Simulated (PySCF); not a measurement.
Gas-phase reaction: 2 C3H6 (cyclic) → C3H4 (propyne) + C3H8

Computed with PySCF and rigid-rotor harmonic-oscillator thermochemistry at 1 bar. Table values come from the NASA 1993 polynomials. † marks an energy on the PBE0/def2-TZVP geometry and frequencies; other levels use their own. CCSD(T) freezes the core. 6-31G* has spherical d functions here. All species are closed-shell singlets. CCSD(T) isn't extrapolated to the basis-set limit; its ΔH°(298 K) is -21.4 kJ in def2-SVP and -26.6 kJ in def2-TZVPP. The harmonic model lacks anharmonicity and excited electronic states, which grow with temperature; levels with a mode under 35 cm⁻¹ are left out. Internal rotation in C3H8 is treated as a harmonic vibration of one conformer, which makes the entropy rough.

```
level                ΔH°(298 K), kJ  minus table  ΔG°(1400 K), kJ
-------------------  --------------  -----------  ---------------
table                         -26.8            -            -96.6
CCSD(T)/def2-TZVPP†           -26.6          0.2            -93.5
HF/6-31G*                     -32.2         -5.4            -97.4
PBE0/def2-QZVP†                 8.1         34.9            -58.7
PBE0/def2-TZVP                  8.4         35.2            -58.5
LDA/def2-TZVP†                 25.0         51.8            -41.9
```
